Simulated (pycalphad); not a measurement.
CALPHAD calculation (pycalphad, COST 507 light-alloy database (1999)), 1 atm. The data set is of 1999 and partly superseded. Diffusion is slow at the low end, where real alloys seldom reach equilibrium.

**Question.** How does the equilibrium phase assembly of Fe-0.592Ti (wt.%) change on cooling from 2150 K to 500 K?

**Answer.** 
```tsv
T (K)	phases above	phases below
1801.5	liquid	bcc + liquid
1784.0	bcc + liquid	bcc
1584.8	bcc	bcc + fcc
1470.9	bcc + fcc	fcc
1395.2	fcc	bcc + fcc
1245.9	bcc + fcc	bcc
797.4	bcc	bcc + LAVES_C14
```
Changes were sought between steps of 50 K, so a narrower field can be missed.

Database names, with the compositions (at.%) that they take in these runs: LAVES_C14: Fe 67 Ti 32.
